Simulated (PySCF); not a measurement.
Gas-phase reaction: 4 C3H4 (propyne) + C4H8 (cyclic) = 4 C4H6 (butadiene)

Method: PySCF energies plus ideal-gas RRHO corrections (1 bar). The comparison is the NASA 1993 polynomial table, which mixes measured and estimated data. † marks an energy on the PBE0/def2-TZVP geometry and frequencies. MP2 and CCSD(T) freeze the core. All species are closed-shell singlets. B3LYP is the form with VWN-RPA correlation. MP2 isn't extrapolated to the basis-set limit. CCSD(T) isn't extrapolated to the basis-set limit. The table's entry may be an old estimate for C4H8 (cyclic) (not checked at source).

| level | ΔH°(298 K), kJ |
|---|---|
| table | -326.4 |
| B3LYP/def2-TZVP† | ? |
| BLYP/def2-TZVP† | ? |
| CCSD(T)/def2-SVP† | ? |
| HF/def2-TZVP† | -321.9 |
| MP2/def2-SVP† | ? |
| PBE0/def2-QZVP† | -341.3 |
| r2SCAN/def2-TZVP† | -362.3 |
| LDA/def2-TZVP† | -373.2 |
| ωB97X-V/def2-TZVP† | -312.6 |

Q: Some entries are withheld; supply them.

A: 
- B3LYP/def2-TZVP†, ΔH°(298 K), kJ: -349.9
- BLYP/def2-TZVP†, ΔH°(298 K), kJ: -354.9
- CCSD(T)/def2-SVP†, ΔH°(298 K), kJ: -335.7
- MP2/def2-SVP†, ΔH°(298 K), kJ: -277.7
